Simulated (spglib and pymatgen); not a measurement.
Simulated powder pattern, Co Kα, λ = 1.79026 Å (kinematic, ideal powder, no thermal factors, no anomalous dispersion; the 14 strongest lines at most, above 1 %, up to 2θ = 90°):

```tsv
2θ (°)	I/Imax (%)
14.50	8.1
16.76	7.1
23.78	7.8
27.96	9.0
29.23	100
33.88	91
37.03	6.6
41.82	3.7
48.67	66
57.79	44
60.62	23
71.29	11
78.85	18
81.32	31
```

Which structure gives this pattern?
(A) Cs2LiYI6, Fm-3m (No. 225), a = b = c = 11.9803 Å, α = β = γ = 90.00°
(B) Cs2LiPrI6, Fm-3m (No. 225), a = b = c = 12.2875 Å, α = β = γ = 90.00°
(C) Cs2LiPrBr6, Fm-3m (No. 225), a = b = c = 11.3996 Å, α = β = γ = 90.00°

B, Cs2LiPrI6, Fm-3m (No. 225), a = b = c = 12.2875 Å, α = β = γ = 90.00°

Other candidates: Cs2LiYI6, DFT-relaxed, Materials Project mp-1112663; Cs2LiPrBr6, DFT-relaxed, Materials Project mp-1111839.

Coordinates from mp-1113008 of the Materials Project (computed, not measured). By spglib and pymatgen, symprec 0.01 Å.
